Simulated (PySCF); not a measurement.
Gas-phase reaction: SiF₄.NH₃ + 3 H₃SiNH₂ ⇌ 2 N₂H₂ + 4 HF + i-Si₄H₁₀

Method: PySCF energies plus ideal-gas RRHO corrections (1 bar). † marks an energy on the PBE0/def2-TZVP geometry and frequencies; other levels use their own. MP2 freezes the core. 6-31G* has spherical d functions here. All species are closed-shell singlets. B3LYP is the form with VWN-RPA correlation. Adducts (SiF₄.NH₃) have no counterpoise correction, and HF, PBE, BLYP, B3LYP and PBE0 lack dispersion. SiF₄.NH₃, H₃SiNH₂: computed as isolated molecules; such fragments, hydroxides, amides, oligomers or adducts are transient or little studied in the gas. MP2 isn't extrapolated to the basis-set limit; its ΔH°(298 K) is 1238.5 kJ in def2-SVP and 1319.2 kJ in def2-TZVPP. The harmonic model lacks anharmonicity and excited electronic states, which grow with temperature; levels with a mode under 35 cm⁻¹ are left out. Internal rotation in SiF₄.NH₃, H₃SiNH₂, i-Si₄H₁₀ is treated as a harmonic vibration of one conformer, which makes the entropy rough.

```json
[
 {"level": "B3LYP/6-31G*", "ΔE electronic, kJ": "1381", "ΔH°(298 K), kJ": "1332", "ΔS°(298 K), J/K": "412", "ΔG°(800 K), kJ": "998"},
 {"level": "BLYP/def2-TZVP†", "ΔE electronic, kJ": "1243", "ΔH°(298 K), kJ": "1200", "ΔS°(298 K), J/K": "407", "ΔG°(800 K), kJ": "871"},
 {"level": "HF/6-31G*", "ΔE electronic, kJ": "1395", "ΔH°(298 K), kJ": "1351", "ΔS°(298 K), J/K": "406", "ΔG°(800 K), kJ": "1022"},
 {"level": "MP2/def2-SVP†", "ΔE electronic, kJ": "1282", "ΔH°(298 K), kJ": "1239", "ΔS°(298 K), J/K": "407", "ΔG°(800 K), kJ": "910"},
 {"level": "PBE/def2-TZVP†", "ΔE electronic, kJ": "1230", "ΔH°(298 K), kJ": "1187", "ΔS°(298 K), J/K": "407", "ΔG°(800 K), kJ": "859"},
 {"level": "PBE0/def2-TZVP", "ΔE electronic, kJ": "1295", "ΔH°(298 K), kJ": "1252", "ΔS°(298 K), J/K": "407", "ΔG°(800 K), kJ": "923"}
]
```
ΔH° is lowest at PBE/def2-TZVP† and highest at HF/6-31G*. No reference value is set beside these.
